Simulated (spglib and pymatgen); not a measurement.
```
CELL_PARAMETERS angstrom
      0.00000     5.31600     5.31600
      5.31600     0.00000     5.31600
      5.31600     5.31600     0.00000
ATOMIC_POSITIONS crystal
  Zn 0.12500 0.12500 0.62500
  Zn 0.12500 0.62500 0.12500
  Zn 0.12500 0.12500 0.12500
  Zn 0.62500 0.12500 0.12500
  Hg 0.62500 0.62500 0.12500
  Hg 0.62500 0.12500 0.62500
  Hg 0.62500 0.62500 0.62500
  Hg 0.12500 0.62500 0.62500
  O  0.75000 0.75000 0.75000
  O  0.50000 0.50000 0.50000
  F  0.04948 0.45052 0.04948
  F  0.79948 0.20052 0.20052
  F  0.45052 0.04948 0.45052
  F  0.20052 0.79948 0.79948
  F  0.04948 0.04948 0.45052
  F  0.20052 0.79948 0.20052
  F  0.45052 0.45052 0.04948
  F  0.79948 0.20052 0.79948
  F  0.45052 0.04948 0.04948
  F  0.20052 0.20052 0.79948
  F  0.04948 0.45052 0.45052
  F  0.79948 0.79948 0.20052
```

Problem. Convert this structure to an XYZ file.

Solution. 
```xyz
22
Lattice="0.0000 5.3160 5.3160 5.3160 0.0000 5.3160 5.3160 5.3160 0.0000" Properties=species:S:1:pos:R:3 pbc="T T T"
Zn     3.9870     3.9870     1.3290
Zn     3.9870     1.3290     3.9870
Zn     1.3290     1.3290     1.3290
Zn     1.3290     3.9870     3.9870
Hg     3.9870     3.9870     6.6450
Hg     3.9870     6.6450     3.9870
Hg     6.6450     6.6450     6.6450
Hg     6.6450     3.9870     3.9870
O      7.9740     7.9740     7.9740
O      5.3160     5.3160     5.3160
F      2.6580     0.5261     2.6580
F      2.1319     5.3160     5.3160
F      2.6580     4.7899     2.6580
F      8.5001     5.3160     5.3160
F      2.6580     2.6580     0.5261
F      5.3160     2.1319     5.3160
F      2.6580     2.6580     4.7899
F      5.3160     8.5001     5.3160
F      0.5261     2.6580     2.6580
F      5.3160     5.3160     2.1319
F      4.7899     2.6580     2.6580
F      5.3160     5.3160     8.5001
```

Structure: Materials Project mp-17972, relaxed with DFT. Worked out with spglib and pymatgen to 0.01 Å.
